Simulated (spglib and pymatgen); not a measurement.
RbNiBr₃: hexagonal, a = 7.3562 Å, b = 7.3562 Å, c = 6.2321 Å, α = 90.00°, β = 90.00°, γ = 120.00°.

### Question
Compute d for (-1 2 2) and (232) and their interplanar angle.

### Answer
d(-1 2 2) = 2.378 Å, d(232) = 1.323 Å, angle between normals 47.7°; both lie in the zone [-2 6 -7].

### Question
Give the spacings of the planes (322) and (2 1 -1) and the angle between them.

### Answer
d(322) = 1.323 Å, d(2 1 -1) = 2.246 Å, angle between normals 46.4°; both lie in the zone [-4 7 -1].

### Question
Give the spacings of the planes (313) and (1 -2 3) and the angle between them.

### Answer
d(313) = 1.346 Å, d(1 -2 3) = 1.809 Å, angle between normals 61.7°; both lie in the zone [9 -6 -7].

Coordinates from mp-27409 of the Materials Project (computed, not measured). (spglib and pymatgen; tolerance 0.01 Å.)
